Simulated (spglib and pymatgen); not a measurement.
# Cs2HgF4: a form to analyse

```cif
data_Cs4F8Hg2
_chemical_formula_sum 'Cs4 Hg2 F8'
_space_group_name_H-M_alt 'I4/mmm'
_space_group_IT_number 139
_space_group_name_Hall '-I 4 2'
_cell_length_a 4.65185
_cell_length_b 4.65185
_cell_length_c 14.49661
_cell_angle_alpha 90.000
_cell_angle_beta 90.000
_cell_angle_gamma 90.000
loop_
_atom_site_label
_atom_site_type_symbol
_atom_site_symmetry_multiplicity
_atom_site_Wyckoff_symbol
_atom_site_fract_x
_atom_site_fract_y
_atom_site_fract_z
_atom_site_occupancy
Cs1 Cs 4 e 0.00000 0.00000 0.35663 1
Hg1 Hg 2 a 0.00000 0.00000 0.00000 1
F1 F 4 e 0.00000 0.00000 0.15536 1
F2 F 4 c 0.00000 0.50000 0.00000 1
```

Question: Treat the ions as point charges Cs +1, Hg +2, F -1: what are the Madelung potentials and the lattice sum per formula unit?

Answer: Ewald energy -47.00 eV per Cs2HgF4 (-4535 kJ/mol). Potentials: Cs (4e) -8.39 V, Hg (2a) -19.07 V, F (4e) 9.03 V, F (4c) 10.51 V (zero of potential: the cell average). This is the point-charge term alone, without repulsion, polarisation or covalency.

Coordinates from mp-8963 of the Materials Project (computed, not measured). Analysis: spglib and pymatgen, 0.01 Å.
